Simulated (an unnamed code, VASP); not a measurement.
# InF: VASP beside the unnamed code

One calculation is typed for both programs; each brings its own data sets. How far apart do they land? The two relaxations start from unlike cells of this crystal (the structure described is the unnamed code's start), so only their ends are compared.

Main program and level: unnamed code; plane waves, with VASP 6.6.1 beside it; LDA.

The structure was built from a prototype and need not be the compound's stable phase.

## 1. The starting structure

It takes space group Cmc2_1 (No. 36, orthorhombic). Conventional cell: a = 3.679 Å, b = 10.375 Å, c = 3.790 Å, α = 90.00°, β = 90.00°, γ = 90.00°. In has 1 F at 2.40 Å nearest. Nearest to F lie 1 In at 2.40 Å. As first built, before any earlier steps moved the atoms or strained the cell (in the runner's words): all Cl replaced by F in the Cmc2_1 structure of InCl. Farther neighbours and most contacts between anions are not listed.

## 2. The unnamed code: relaxation of cell and atoms, LDA

The unnamed code runs on its default PAW (the set named soft_2) files.

The relaxed volume is the usual yardstick between codes: in a stiff, nearly cubic crystal its relative difference is about their pressure difference at one cell divided by the bulk modulus.

Contents of input.yaml:

```yaml
crystal:
  lattice:
    - [1.83960497, -5.18753026, 0.0]
    - [1.83960497, 5.18753026, 0.0]
    - [0.0, 0.0, 3.78989226]
  atoms:
    - { symbol: In, position: [0.613621, 0.386379, 0.750097] }
    - { symbol: In, position: [0.386379, 0.613621, 0.250097] }
    - { symbol: F, position: [0.844461, 0.155539, 0.765903] }
    - { symbol: F, position: [0.155539, 0.844461, 0.265903] }
kpoints:
  mp_grid: { grid: [7, 7, 6] }
scf:
  occupations: { method: fermi_dirac, width: 0.05 }
hamiltonian:
  xc: lda
output:
  forces: true
  stress: true
relax:
  f_tol: 0.02
  max_steps: 50
  cell: {}
```

Command:

```console
$ dft run input.yaml --threads 2 --pin off --max-ram 5120MiB --backend cpu --events-out ev --progress --plain --runs-dir out
```

Numbers of over 12 decimals in the logs are rounded to 6 here.

Log:

```text
Engine: dft, aarch64-unknown-linux-gnu
Pseudopotentials: kind: paw
Pseudopotential: In, paw, valence charge 13, recommended cutoff 420 eV (normal), In.paw
Pseudopotential: F, paw, valence charge 7, recommended cutoff 420 eV (normal), F.paw
Functional definition: SPW92
  exchange = slater_x
  correlation = pw_c
Crystal: 4 atoms, lattice volume = 72.334 Å³
Basis set: ecut = 420 eV, 1407 PW (Γ)
Bands: 24, of which v1, the nominal top of the filled ones, is band 20 counted from 1 (19 counted from 0)
Symmetry: 4 space group operations
Space group: Cmc21 (ITA 36), of the structure as read, at distance tolerance 4.2e-5 Å
k-points: 64 of 294 (time reversal used)
Non-local potential: In, projectors of the file, l = 0: 2, l = 1: 2, l = 2: 2, l = 3: 2
Non-local potential: F, projectors of the file, l = 0: 2, l = 1: 2, l = 2: 1
PAW form: soft (Blöchl's): semilocal exchange-correlation on the pseudo side does not see the compensation charge
PAW frozen core: In, regenerated for the run's functional, and the local potential with it (the file was generated under x = pbe(κ = 0.804, μ = 0.219515), c = pbe(β = 0.066725))
PAW frozen core: F, regenerated for the run's functional, and the local potential with it (the file was generated under x = pbe(κ = 0.804, μ = 0.219515), c = pbe(β = 0.066725))
PAW one-centre angular grid: In, 590 points (default); XC on 64 Gauss nodes
PAW one-centre angular grid: F, 110 points (default); XC on 64 Gauss nodes
Initial density: superposition of atomic densities (neutral atoms: chi_scale 0, normalization atom), corrected by the library's trained network
Initial wavefunctions: pseudopotential atomic-orbital guess
Functional: x = slater, c = lda
SCF iter   1: F=—  HF=-12502.321820 eV  |F-HF|=—  |Δ(HF+E_count)|=         —  Δρ=1.90e-2  dr2=2.04e-1  ethr=1.77e-3  ⟨swp⟩=6.0  Hψ=6374  notcnv=0
preconditioner: auto → Resta (q_TF=auto, 2.472 Å⁻¹)  ε∞=4.6  [insulator: Δε(μ)=0.182 eV  Ē_g=14.590 eV  σ=0.050 eV  W_gap=0.70  n_scr=22 (ndim 8)  ℏωp=27.6 eV  f_vac=0.004  D(μ)=0.20/eV (n_scr^D=0)  ε∞_Penn≈4.6]
SCF iter   2: F=—  HF=-12502.272416 eV  |F-HF|=—  |Δ(HF+E_count)|=   4.94e-2  Δρ=5.36e-3  dr2=2.21e-2  ethr=5.09e-4  ⟨swp⟩=2.6  Hψ=3177  notcnv=0
SCF iter   3: F=—  HF=-12502.266474 eV  |F-HF|=—  |Δ(HF+E_count)|=   5.94e-3  Δρ=1.35e-3  dr2=1.24e-3  ethr=5.53e-5  ⟨swp⟩=2.3  Hψ=2446  notcnv=0
SCF iter   4: F=—  HF=-12502.266067 eV  |F-HF|=—  |Δ(HF+E_count)|=   4.07e-4  Δρ=1.68e-4  dr2=2.14e-5  ethr=3.09e-6  ⟨swp⟩=2.5  Hψ=2439  notcnv=0
SCF iter   5: F=—  HF=-12502.266066 eV  |F-HF|=—  |Δ(HF+E_count)|=   7.78e-7  Δρ=5.51e-5  dr2=2.29e-6  ethr=5.36e-8  ⟨swp⟩=2.3  Hψ=2637  notcnv=0
SCF iter   6: F=-12502.266066 eV  HF=-12502.266066 eV  |F-HF|=2.96e-8  |Δ(HF+E_count)|=   1.76e-7  Δρ=1.12e-5  dr2=9.58e-8  ethr=2.50e-10  ⟨swp⟩=3.7  Hψ=6893  notcnv=0
SCF 1 converged in 6 iterations: F = -12502.266066 eV  dr2 = 9.58e-8
  greatest PAW one-centre occupation: 0.985 electrons in one spin orbital (limit 2), on the In atom at site 0 (counted from 0), in its partial waves of l = 2
relax step   1: F+E_penalty+E_count = -12502.26606620 eV  Δ(F+E_penalty+E_count) = +0.000e0 eV  max|allowed force component| = 6.019e-1 eV/Å  Δτ_max = 0.0000 Å  P = -0.728 GPa  Ω = 72.334 Å³  (6 SCF iters, dr2 threshold 1.00e-7 eV, accepted)
[...]
relax step  22: F+E_penalty+E_count = -12502.61745297 eV  Δ(F+E_penalty+E_count) = +5.127e-4 eV  max|allowed force component| = 5.409e-3 eV/Å  Δτ_max = 0.0047 Å  P = -0.050 GPa  Ω = 69.552 Å³  energy of the carried Pulay correction = -6.203e-4 eV  (6 SCF iters, dr2 threshold 3.51e-8 eV, accepted)
[...]
relax step  23: F+E_penalty+E_count = -12502.61750398 eV  Δ(F+E_penalty+E_count) = -5.102e-5 eV  max|allowed force component| = 2.503e-2 eV/Å  Δτ_max = 0.0038 Å  P = +0.104 GPa  Ω = 69.518 Å³  energy of the carried Pulay correction = -5.033e-4 eV  (6 SCF iters, dr2 threshold 1.93e-8 eV, rejected (line search))
[...]
relax step  24: F+E_penalty+E_count = -12502.61764055 eV  Δ(F+E_penalty+E_count) = -1.876e-4 eV  max|allowed force component| = 2.606e-3 eV/Å  Δτ_max = 0.0035 Å  P = -0.006 GPa  Ω = 69.505 Å³  energy of the carried Pulay correction = -4.638e-4 eV  (6 SCF iters, accepted)
[...]
relax step  25: F+E_penalty+E_count = -12502.61818831 eV  Δ(F+E_penalty+E_count) = -5.478e-4 eV  max|allowed force component| = 2.639e-3 eV/Å  Δτ_max = 0.0000 Å  P = +0.000 GPa  Ω = 69.505 Å³  stress off target by 3.17e-2 GPa  SCF on the basis re-selected at this cell (its energy is not comparable with the rows above)  (6 SCF iters)
basis re-selected at this cell: Δ(F+E_penalty+E_count) = -5.478e-4 eV, ΔP = +0.006 GPa vs the last step (what re-selecting the basis moved, of the pressure what is left beyond the Pulay correction that the steps carried, after the strain that the cell walked since its last selection, with what the two solves' SCF thresholds leave and, on support functions, any second-order correction that the steps lacked; it is no m [...]
SCF converged after 6 iterations
Free energy (F): -12502.618188 eV
Harris-Foulkes:  -12502.618188 eV  (|F-HF|=7.28e-12)
Internal energy: -12502.614754 eV  (E = F + TS)
E sigma→0 (E₀):  -12502.616471 eV
Entropy (-TS):   -0.003434 eV (-0.859 meV/atom)
Fermi energy:    8.628961 eV
--- Per-component energies (eV) ---
  E_band       = -123.461594
  E_kinetic    = 893.782113
  E_local      = -3346.760097  (includes V_loc(G=0)·N_el)
  E_nonlocal   = 891.557478
  E_hartree    = 1287.071077
  E_xc         = -583.840879
  E_vxc        = -404.711098  (∫ρ·V_xc dr)
  E_paw        = -8400.215027  (= ΣΔE_a)
  E_vpaw       = -731.476228  (= ΣTr[D̂ρ^β])
  E_aug_tail   = 0.004082  (compensation charges beyond the density's cutoff)
  E_ewald      = -3245.009077
  E_core_change = 0.795576  (= ΣΔE_core)
  E_smearing   = -0.003434  (= −TS)
  E_closure    = 0.000000  (closes the sum)
  Σ components = -12502.618188   (vs F -12502.618188, Δ=0.00e0)
--- Forces (eV/Å), atoms counted from 1 ---
  atom   1  In    -0.00000000    -0.00263864    -0.00086081
  atom   2  In     0.00000000     0.00263864    -0.00086081
  atom   3  F     -0.00000000    -0.00187929     0.00086332
  atom   4  F      0.00000000     0.00187929     0.00086332
  max |Σ_I F_I| component: 5.04e-6 eV/Å
--- Stress (GPa, compression-positive) ---
       -0.003101      -0.000000       0.000000
       -0.000000      -0.027576      -0.000000
        0.000000      -0.000000       0.031667
  P = ⅓ Tr σ = 0.0003 GPa (0.003 kbar)
--- Relaxed structure (22 steps of the walk, 18 accepted, 3 SCFs on fresh bases) ---
  F+E_penalty+E_count = -12502.61818831 eV   max|allowed force component| = 2.639e-3 eV/Å   (the final SCF, on the basis selected at the relaxed cell)
  cell:  # Å, volume = 69.5049 Å³
    - [1.549304, -5.514608, 0.0]
    - [1.549304, 5.514608, 0.0]
    - [0.0, 0.0, 4.067560]
  atoms:
    - { symbol: In, position: [0.611042, 0.388958, 0.704361] }
    - { symbol: In, position: [0.388958, 0.611042, 0.204361] }
    - { symbol: F, position: [0.809747, 0.190253, 0.811639] }
    - { symbol: F, position: [0.190253, 0.809747, 0.311639] }
```

Elapsed: 2 min, on 2 threads of Arm Neoverse V2, shared host; peak memory 0.42 GiB.

## 3. VASP: relaxation of cell and atoms, LDA

Its own start cell and the same functional (in two slightly different forms), mesh and smearing now go to VASP, with its own data sets.

Lines of VASP's logs that name or quote its potential files are left out.

Contents of INCAR:

```
SYSTEM = InF
PREC = Accurate
ENCUT = 600
EDIFF = 1E-07
NELM = 120
ISMEAR = -1
SIGMA = 0.05
LREAL = .FALSE.
ALGO = Normal
GGA = CA
NBANDS = 26
LORBIT = 11
LWAVE = .FALSE.
LCHARG = .FALSE.
ISIF = 3
IBRION = 2
NSW = 80
EDIFFG = -0.005
LASPH = .TRUE.
GGA_COMPAT = .FALSE.
NELMIN = 4
EFERMI = MIDGAP
KPAR = 2
```

Contents of POSCAR:

```
InF
1.0
    1.5450395576     -5.5314983290      0.0000000000
    1.5450395576      5.5314983290      0.0000000000
    0.0000000000      0.0000000000      4.0249431302
In F
2 2
Direct
    0.6110245264      0.3889754736      0.7108005873
    0.3889754736      0.6110245264      0.2108005873
    0.8103596504      0.1896403496      0.8051996048
    0.1896403496      0.8103596504      0.3051996048
```

Contents of KPOINTS:

```
Automatic mesh
0
Gamma
7 7 6
0 0 0
```

The projector-augmented-wave data sets are In_d and F (LDA family, release 64).

Command:

```console
$ mpirun -np 2 vasp_std
```

Log:

```text
[banner, memory and clock lines left out]
running    2 mpi-ranks, on    1 nodes
 distrk:  each k-point on    1 cores,    2 groups
 distr:  one band on    1 cores,    1 groups

 POSCAR found type information on POSCAR InF
 POSCAR found :  2 types and       4 ions
 LDA part: xc-table for (Slater(with rela. corr.)+CA(PZ))
 , standard interpolation
 POSCAR, INCAR and KPOINTS ok, starting setup
 FFT: planning ... GRIDC
 FFT: planning ... GRID_SOFT
 FFT: planning ... GRID
 WAVECAR not read
 entering main loop
       N       E                     dE             d eps       ncg     rms          rms(c)
DAV:   1     0.471897963347E+03    0.47190E+03   -0.22104E+04  3328   0.234E+03
DAV:   2     0.474570874136E+02   -0.42444E+03   -0.40963E+03  3530   0.524E+02
DAV:   3    -0.162224496341E+02   -0.63680E+02   -0.62674E+02  3868   0.207E+02
DAV:   4    -0.189782406068E+02   -0.27558E+01   -0.27445E+01  4104   0.448E+01
DAV:   5    -0.190535692487E+02   -0.75329E-01   -0.75285E-01  4232   0.712E+00    0.813E+00
DAV:   6    -0.175797454039E+02    0.14738E+01   -0.61164E+00  5030   0.258E+01    0.581E+00
DAV:   7    -0.175471520114E+02    0.32593E-01   -0.57819E-01  3554   0.484E+00    0.175E+00
DAV:   8    -0.175223662241E+02    0.24786E-01   -0.57195E-02  4040   0.179E+00    0.797E-01
DAV:   9    -0.175135003353E+02    0.88659E-02   -0.12617E-02  5222   0.132E+00    0.220E-01
DAV:  10    -0.175134710253E+02    0.29310E-04   -0.30547E-03  4808   0.514E-01    0.181E-01
DAV:  11    -0.175134903226E+02   -0.19297E-04   -0.14866E-04  4488   0.909E-02    0.607E-02
DAV:  12    -0.175134905746E+02   -0.25195E-06   -0.18297E-05  4038   0.316E-02    0.284E-02
DAV:  13    -0.175134873868E+02    0.31878E-05   -0.17114E-05  5086   0.333E-02    0.854E-03
DAV:  14    -0.175134875116E+02   -0.12476E-06   -0.15001E-06  3608   0.872E-03    0.153E-03
DAV:  15    -0.175134874712E+02    0.40336E-07   -0.98827E-08  1808   0.339E-03
   1 F= -.17513487E+02 E0= -.17511731E+02  d E =-.175135E+02
[...]
2 F= -.17513500E+02 E0= -.17511741E+02  d E =-.120653E-04
[...]
3 F= -.17513509E+02 E0= -.17511750E+02  d E =-.213647E-04
[...]
4 F= -.17513518E+02 E0= -.17511757E+02  d E =-.928767E-05
 trial-energy change:   -0.000009  1 .order   -0.000011   -0.000014   -0.000007
 step:   1.8734(harm=  1.8734)  dis= 0.00060  next Energy=   -17.513523 (dE=-0.139E-04)
 bond charge predicted
       N       E                     dE             d eps       ncg     rms          rms(c)
DAV:   1    -0.175135651766E+02   -0.47033E-04   -0.39148E-03  4134   0.485E-01    0.446E-02
DAV:   2    -0.175135367420E+02    0.28435E-04   -0.11922E-04  4386   0.136E-01    0.250E-02
DAV:   3    -0.175135213865E+02    0.15355E-04   -0.19318E-05  4700   0.589E-02    0.753E-03
DAV:   4    -0.175135205041E+02    0.88240E-06   -0.52795E-06  4702   0.209E-02    0.485E-03
DAV:   5    -0.175135204866E+02    0.17545E-07   -0.29453E-07  2958   0.631E-03
   5 F= -.17513520E+02 E0= -.17511758E+02  d E =-.116506E-04
 curvature:  -1.57 expect dE=-0.948E-05 dE for cont linesearch -0.537E-08
 trial: gam= 0.27295 g(F)=  0.648E-06 g(S)=  0.540E-05 ort = 0.292E-06 (trialstep = 0.115E+01)
 search vector abs. value=  0.806E-05
 reached required accuracy - stopping structural energy minimisation
```

OUTCAR, selected parts (step 3):

```text
ion  position               nearest neighbor table
   1  0.611  0.389  0.711-   3 2.24   4 2.41   4 2.41   2 3.18   2 3.18   2 3.99   2 3.99   2 3.99
                             2 3.99
   2  0.389  0.611  0.211-   4 2.24   3 2.41   3 2.41   1 3.18   1 3.18   1 3.99   1 3.99   1 3.99
                             1 3.99
   3  0.810  0.190  0.805-   1 2.24   2 2.41   2 2.41
   4  0.190  0.810  0.305-   2 2.24   1 2.41   1 2.41

  LATTYP: Found a base centered orthorhombic cell.
 ALAT       =     3.0900791152
 B/A-ratio  =     3.5801661529
 C/A-ratio  =     1.3025372426

 Subroutine GETGRP returns: Found  4 space group operations
 (whereof  2 operations were pure point group operations)

The static configuration has the point symmetry C_1h.
 The point group associated with its full space group is C_2v.

 Found     64 irreducible k-points:

   k-points           NKPTS =     64   k-points in BZ     NKDIM =     64   number of bands    NBANDS=     26

   dimension x,y,z NGX =    48 NGY =   48 NGZ =   32
   dimension x,y,z NGXF=    96 NGYF=   96 NGZF=   64

   ENCUT  =  600.0 eV  44.10 Ry    6.64 a.u.  11.47 11.47  8.04*2*pi/ulx,y,z

   NELECT =      40.0000    total number of electrons

 k-points in reciprocal lattice and weights: Automatic mesh
   0.00000000  0.00000000  0.00000000       0.003
   0.14285714 -0.00000000  0.00000000       0.014
   0.28571429  0.00000000  0.00000000       0.014
   0.42857143 -0.00000000  0.00000000       0.014
   0.14285714  0.14285714  0.00000000       0.007
   0.28571429  0.14285714  0.00000000       0.014
   0.42857143  0.14285714  0.00000000       0.014
  -0.42857143  0.14285714  0.00000000       0.014
  -0.28571429  0.14285714  0.00000000       0.014
[...]
0.42857143  0.42857143  0.50000000       0.007
  -0.42857143  0.42857143  0.50000000       0.007

 average (electrostatic) potential at core
       1 -94.6420       2 -94.6420       3 -74.1476       4 -74.1476

 E-fermi :   5.9966

 k-point     1 :       0.0000    0.0000    0.0000
  band No.  band energies     occupation
    ...
     16      -0.0844      2.00000
     17       0.6152      2.00000
     18       0.8770      2.00000
     19       1.1782      2.00000
     20       4.7734      2.00000
     21       7.8574      0.00000
     22       9.2325      0.00000
     23      12.2109      0.00000
     24      12.7558      0.00000
     25      14.5549      0.00000
    ...

 k-point     2 :       0.1429   -0.0000    0.0000
  band No.  band energies     occupation
    ...
     16      -0.1226      2.00000
     17       0.4885      2.00000
     18       0.8970      2.00000
     19       1.3344      2.00000
     20       4.8878      2.00000
     21       8.2027      0.00000
     22       9.4970      0.00000
     23      11.8434      0.00000
     24      12.3877      0.00000
     25      12.9887      0.00000
    ...

 k-point     3 :       0.2857    0.0000    0.0000
  band No.  band energies     occupation
    ...
     16       0.0223      2.00000
     17       0.3866      2.00000
     18       0.8814      2.00000
     19       1.8976      2.00000
     20       5.3211      2.00000
     21       7.9629      0.00000
     22       9.8627      0.00000
     23      10.2067      0.00000
     24      11.1807      0.00000
     25      13.2684      0.00000
    ...

  Total        0.0097027     -0.0113423      0.0149992      0.0000000      0.0000000      0.0000000
  in kB        0.2262194     -0.2644478      0.3497082      0.0000000      0.0000000      0.0000000
  external PRESSURE =       0.1038266 kB  Pullay stress =       0.0000000 kB

  energy-cutoff  :      600.00
  volume of cell :       68.72
      direct lattice vectors                 reciprocal lattice vectors
     1.543034907 -5.529760239  0.000000000     0.324036739 -0.090419833  0.000000000
     1.543034907  5.529760239  0.000000000     0.324036739  0.090419833  0.000000000
     0.000000000  0.000000000  4.026800120     0.000000000  0.000000000  0.248336140

 POSITION                                       TOTAL-FORCE (eV/Angst)
 -----------------------------------------------------------------------------------
      1.54303     -1.22731      2.86182         0.000000      0.000402     -0.000578
      1.54303      1.22731      0.84842         0.000000     -0.000402     -0.000578
      1.54303     -3.43287      3.24281         0.000000      0.002427      0.000578
      1.54303      3.43287      1.22941         0.000000     -0.002427      0.000578
 -----------------------------------------------------------------------------------
    total drift:                               -0.000000     -0.000000      0.000149

  FREE ENERGIE OF THE ION-ELECTRON SYSTEM (eV)
  ---------------------------------------------------
  free  energy   TOTEN  =       -17.5135204866 eV

  energy  without entropy=      -17.5099949630  energy(sigma->0) =      -17.51175772

 reached required accuracy - stopping structural energy minimisation

 total charge
# of ion       s       p       d       tot
------------------------------------------
    1        1.035   0.371   9.886  11.293
    2        1.035   0.371   9.886  11.293
    3        1.736   4.297   0.000   6.033
    4        1.736   4.297   0.000   6.033
--------------------------------------------------
tot          5.543   9.337  19.772  34.652

[... 3 further parts left out ...]
```

CONTCAR:

```
InF
   1.00000000000000
     1.5430349073634326   -5.5297602388743439    0.0000000000000000
     1.5430349073634326    5.5297602388743439    0.0000000000000000
     0.0000000000000000    0.0000000000000000    4.0268001203902974
  In              F
     2     2
Direct
     0.6109731707351489    0.3890268292648512    0.7106925099069001
     0.3890268292648512    0.6109731707351489    0.2106925099069001
     0.8103998373952395    0.1896001626047605    0.8053076821931016
     0.1896001626047605    0.8103998373952395    0.3053076821931016
```

The run keeps the 4 symmetry operations of its start, so it cannot find a distortion of lower symmetry.

## 4. Side by side

Known differences besides the potentials themselves: the two LDA forms differ slightly; the cutoff is 420 eV in the unnamed code and 600 eV in VASP; VASP's log shows a relativistic correction to its local exchange, the unnamed code's none; the unnamed code adds a Pulay correction to the stress that steers its cell, VASP none. Total energies have different zeros and are not compared.

The two programs side by side:

```
                                         quantity  unnamed  VASP  difference
                                      volume (Å³)   69.50  68.72     +1.14 %
edge a after relaxation, in the typed setting (Å)   5.728  5.741     -0.22 %
edge c after relaxation, in the typed setting (Å)   4.068  4.027     +1.01 %
```

## 5. What came out

```yaml
difference_in_volume_relaxation_of_cell_and_atoms_lda: 1.1 %
```

**Reading.** The difference in volume is 1.1 % (relaxation of cell and atoms, LDA), at about the 1.2 % picked in this series as the mark of a large difference, as far as the stopping tolerances let one tell. How closely two codes agree says nothing of how well the functional describes the real material.

[Lines on the potential files, build, host, timing and source positions are cut from VASP's logs without a mark.]

[Logs are printed without paths, hosts, clocks, repeated set-up lines and the standing remarks that a program may print on its own settings, such as how far it seeks lower states.]

[Hosts, paths, dates, database ids (printed as entryN), source tags and the programs' standing remarks are cut or masked in the printed files.]

[VASP runs that did not converge can be left out without a line of their own.]
